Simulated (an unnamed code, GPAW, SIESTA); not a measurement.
Li2Cu3Ge (P1, 6 atoms in the cell) computed with different codes at matched settings

Self-consistent single point.

```yaml
crystal:
  lattice:
    - [2.48373, 1.43398, 3.94919]
    - [-2.48373, 1.43398, 3.94919]
    - [0.00000, -2.86796, 3.94919]
  atoms:
    - { symbol: Li, position: [0.63396, 0.62056, 0.63281] }
    - { symbol: Li, position: [0.37594, 0.36832, 0.37588] }
    - { symbol: Cu, position: [0.99487, 0.50369, 0.00760] }
    - { symbol: Cu, position: [0.98554, 0.01702, 0.49361] }
    - { symbol: Cu, position: [0.52192, 0.98895, 0.98950] }
    - { symbol: Ge, position: [0.98777, 0.00147, 0.00061] }
```

Shared settings, as the unnamed code writes them: kpoints.mp_grid.grid = 6 6 6; scf.occupations.method = gaussian; scf.occupations.width = 0.0073 Ry. Potentials and cutoffs stand in the table.

```
code                                                                                                                       model  pressure (GPa)  largest force (eV/Å)       cutoff
------  ------------------------------------------------------------------------------------------------------------------------  --------------  --------------------  -----------
unnamed                                                                                      LDA (PW92), PAW files made with PBE           -5.28                 1.270      30.9 Ry
GPAW                                                               LDA (Perdew-Wang 92), GPAW PAW datasets LDA (gpaw-data 1.0.1)           -4.82                 1.318       800 eV
SIESTA  LDA PW92, numerical atomic orbitals DZP, PseudoDojo LDA standard norm-conserving potentials (rewritten from UPF to PSML)           -5.43                 1.408  grid 400 Ry
```

Size of the force on each atom (eV/Å): Sizes of forces hide their directions.

```csv
code,Li1,Li2,Cu3,Cu4,Cu5,Ge6
unnamed code,0.100,0.061,0.543,0.458,1.270,0.867
GPAW,0.106,0.064,0.566,0.475,1.318,0.902
SIESTA,0.143,0.086,0.617,0.472,1.408,1.149
```

On the unnamed code's run: spin polarisation is off.

The spread over the programs that give each value: pressure within 0.61 GPa; largest force within 0.138 eV/Å.

SIESTA uses small atom-centred bases, whose incompleteness enters pressures, forces and empty levels differently from a plane-wave cutoff. The unnamed code's pressure is given at a fixed set of plane waves, as the other plane-wave codes print theirs; with its correction for the finite basis it is -5.23 GPa. In the force vectors, SIESTA (by 0.267) lies more than 0.08 eV/Å from the median of the plane-wave programs.

On the base mesh (4 4 4) the same programs gave: the unnamed code pressure -4.96 GPa; GPAW pressure -4.50 GPa; SIESTA pressure -5.26 GPa.

The values differ from the base mesh's, so the mesh still matters here: the table compares the programs at equal settings.

The starting cell comes from a database of computed structures (which also holds hypothetical and non-ambient phases and stackings), without a prior relaxation at this level. Its atoms were displaced at random from the sites of space group no. 166.

Left out of this page: CP2K (on another mesh).

Keys are those of the unnamed code.
